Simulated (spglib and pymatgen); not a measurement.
```yaml
crystal:
  lattice:
    - [9.77965, 0.00000, 0.00000]
    - [-4.88982, 8.46943, 0.00000]
    - [0.00000, 0.00000, 6.57426]
  atoms:
    - { symbol: La, position: [0.37952, 0.00000, 0.75000] }
    - { symbol: La, position: [0.62048, 0.00000, 0.25000] }
    - { symbol: La, position: [0.37952, 0.37952, 0.25000] }
    - { symbol: La, position: [0.62048, 0.62048, 0.75000] }
    - { symbol: La, position: [0.00000, 0.37952, 0.75000] }
    - { symbol: La, position: [0.00000, 0.62048, 0.25000] }
    - { symbol: Mn, position: [0.00000, 0.00000, 0.50000] }
    - { symbol: Mn, position: [0.00000, 0.00000, 0.00000] }
    - { symbol: Bi, position: [0.33333, 0.66667, 0.00000] }
    - { symbol: Bi, position: [0.66667, 0.33333, 0.00000] }
    - { symbol: Bi, position: [0.66667, 0.33333, 0.50000] }
    - { symbol: Bi, position: [0.33333, 0.66667, 0.50000] }
    - { symbol: Bi, position: [0.00000, 0.25248, 0.25000] }
    - { symbol: Bi, position: [0.00000, 0.74752, 0.75000] }
    - { symbol: Bi, position: [0.74752, 0.00000, 0.75000] }
    - { symbol: Bi, position: [0.25248, 0.00000, 0.25000] }
    - { symbol: Bi, position: [0.74752, 0.74752, 0.25000] }
    - { symbol: Bi, position: [0.25248, 0.25248, 0.75000] }
```

Task: Give it as an XYZ file.

Result: 
```xyz
18
Lattice="9.7796 0.0000 0.0000 -4.8898 8.4694 0.0000 0.0000 0.0000 6.5743" Properties=species:S:1:pos:R:3 pbc="T T T"
La     3.7116     0.0000     4.9307
La     6.0681     0.0000     1.6436
La     1.8558     3.2143     1.6436
La     3.0340     5.2551     4.9307
La    -1.8558     3.2143     4.9307
La    -3.0340     5.2551     1.6436
Mn     0.0000     0.0000     3.2871
Mn     0.0000     0.0000     0.0000
Bi     0.0000     5.6463     0.0000
Bi     4.8898     2.8231     0.0000
Bi     4.8898     2.8231     3.2871
Bi     0.0000     5.6463     3.2871
Bi    -1.2346     2.1384     1.6436
Bi    -3.6552     6.3311     4.9307
Bi     7.3105     0.0000     4.9307
Bi     2.4692     0.0000     1.6436
Bi     3.6552     6.3311     1.6436
Bi     1.2346     2.1384     4.9307
```

Structure: Materials Project mp-567915, relaxed with DFT. By spglib and pymatgen, symprec 0.01 Å.
